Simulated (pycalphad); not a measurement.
Computed with pycalphad from the COST 507 light-alloy database (1999), at 1 atm. These are 1990s assessments: newer ones move some temperatures and phases. Amounts are mole fractions of atoms. Kinetics are ignored, which matters at the lower temperatures.

Give the equilibrium state of Al-13.71Cu-0.14Li (at.%) at 775 K.

fcc, fraction 0.605, with 1.7 Cu, 0.23 Li at.%; ALCU_THETA, fraction 0.395, with 32.1 Cu, no Li at.%.

Give the equilibrium state of Al-13.71Cu-0.14Li (at.%) at 425 K.

fcc, fraction 0.588, with 0.02 Cu, 0.02 Li at.%; ALCU_THETA, fraction 0.396, with 33.3 Cu, no Li at.%; ALCULI_TB, fraction 0.016, with 32.0 Cu, 8.0 Li at.%.

Database names, with the compositions (at.%) that they take in these runs: ALCU_THETA: Al 67 Cu 32; ALCULI_TB: Al 60 Cu 32 Li 8. An entry "none" or "no" means that the model of the phase leaves that element out.
